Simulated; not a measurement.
A user runs the unnamed code on Ni (I4_1/amd, 2 atoms in the cell) and asks whether the run is sound. The aim is a self-consistent single point with DFT, PBE, plane waves, default PAW files.

Cell that was meant: a = 3.3184 Å, b = 3.3184 Å, c = 3.3184 Å, α = 97.44°, β = 97.44°, γ = 137.81°.

Part of the input:

Input for the unnamed code:
```yaml
    - { symbol: Ni, position_ang: [0.000000, 0.000000, 0.000000], spin: 2.0 }
kpoints:
  mp_grid:
    grid: [1, 1, 1]
hamiltonian:
  xc: pbe
  pseudopotentials:
```

The program printed (abridged):

```
WARN basis.ecutwfc = 420 eV, the default
WARN dft: RAYON_NUM_THREADS=1 ignored (pool sized by the plan → 1); use --threads N
   [... lines left out ...]
Symmetry: 16 space group operations
Space group: I41/amd (ITA 141), of the structure as read, at distance tolerance 2.8e-5 Å
Magnetic group: BNS 141.551 (UNI 1211), of the structure as read, at distance tolerance 2.8e-5 Å
k-points: 1
Initial density: superposition of atomic densities (chi_scale 0.1, normalization cell)
Starting moments: Σ|m| = 4 μB on 2 of 2 sites
Initial wavefunctions: pseudopotential atomic-orbital guess
Eigensolver: davidson
Functional: x = pbe(κ = 0.804, μ = 0.2195149727645171), c = pbe(β = 0.06672455060314922)
SCF iter   1: F=—  HF=-11676.350508 eV  |F-HF|=—  |Δ(HF+E_count)|=         —  Δρ=2.07e-1 (↑6.94e-2 ↓2.07e-1)  dr2=2.85e0  dr2_m=3.39e0  M=2.000 μB ∫|m|=2.157 μB  β_m=0.30  ethr=3.10e-3  ⟨swp⟩=7.0  Hψ=207  notcnv=0
Mixer restart at iter 1: flushing history
all-band conjugate gradients solve this SCF's bands
preconditioner: auto → none
   [... lines left out ...]
SCF iter  12: F=—  HF=-11684.175494 eV  |F-HF|=—  |Δ(HF+E_count)|=   1.02e-6  S|Δr|=    0.00e0  Δρ=3.44e-5 (↑9.42e-6 ↓3.44e-5)  dr2=4.67e-8  dr2_m=6.58e-8  M=2.000 μB ∫|m|=2.202 μB  β_m=0.95  ethr=2.78e-10  ⟨swp⟩=12.0  Hψ=305  notcnv=0
SCF iter  13: F=-11684.175494 eV  HF=-11684.175494 eV  |F-HF|=1.93e-10  |Δ(HF+E_count)|=   4.31e-9  S|Δr|=    0.00e0  Δρ=9.11e-6 (↑1.61e-6 ↓9.11e-6)  dr2=3.26e-9  dr2_m=4.50e-9  M=2.000 μB ∫|m|=2.202 μB  ethr=1.30e-10  ⟨swp⟩=3.5  Hψ=129  notcnv=0
SCF 1 converged in 13 iterations: F = -11684.175494 eV  dr2 = 3.26e-9
Stability not checked (fill_not_monotonic)
Magnetization: 2.0000 μB (19.0000 up, 17.0000 down)
Absolute magnetization: 2.1839 μB (∫|ρ↑−ρ↓|, with the PAW one-centre terms)
Spin contamination: 0.0062 ħ² per cell (⟨S²⟩ above its minimum at these occupations)
Per-site moments (μB) at R_I (Å): [(1.032020680465456, 0.9360363288183687), (1.0320206804654561, 0.9360363288183687)]
Free energy (F): -11684.175494 eV
Internal energy: -11684.216585 eV  (E = F + TS)
E sigma→0 (E₀):  -11684.185767 eV
   [... lines left out ...]
Fermi energy:    18.137014 eV
   [... lines left out ...]
  atom   2  Ni    -0.00000000    -0.00000000    -0.00000000
--- Stress (GPa, compression-positive) ---
      -37.189984       0.000000       0.000000
        0.000000     -37.189984       0.000000
        0.000000       0.000000      65.920415
  P = ⅓ Tr σ = -2.8199 GPa (-28.199 kbar)
  The stress holds the Pulay correction. Without it, at fixed plane waves, as pw.x and ABINIT print it: P = -2.9807 GPa
```

Problem. Can these results be used? Check the input.

Solution. The run is not sound. The fault is a single k-point for a small metallic cell. One k-point cannot sample the Fermi surface of a small cell. To fix it, use a converged k-point mesh. The run converged in 13 iterations without an error; against the sound input the free energy falls by 2.85 eV/atom, the pressure goes from 8.54 to -2.82 GPa and the size of the net moment goes from 0.65 to 1.00 μB/atom.

The sound input it was made from differs as follows (other fixes are possible):
```diff
-    grid: [1, 1, 1]
+    grid: [10, 10, 10]
```

With that input, the run converged in 15 iterations: free energy E − TS (on the zero of these files) -11678.4844 eV; Fermi level (on the code's own zero) 17.05 eV; pressure 8.54 GPa; size of the cell's spin moment 1.29 μB (DFT, PBE, plane waves, default PAW files).

On the sound input: the starting cell was generated: these elements placed on a structure prototype, without a prior relaxation; it need not be a known phase or ordering of this composition. The magnetic order is the one reached from the typed start; others were not searched systematically. With a pressure of about 9 GPa the cell is away from its equilibrium volume at this level. The unnamed code's pressure includes its estimate of the finite-basis (Pulay) stress.
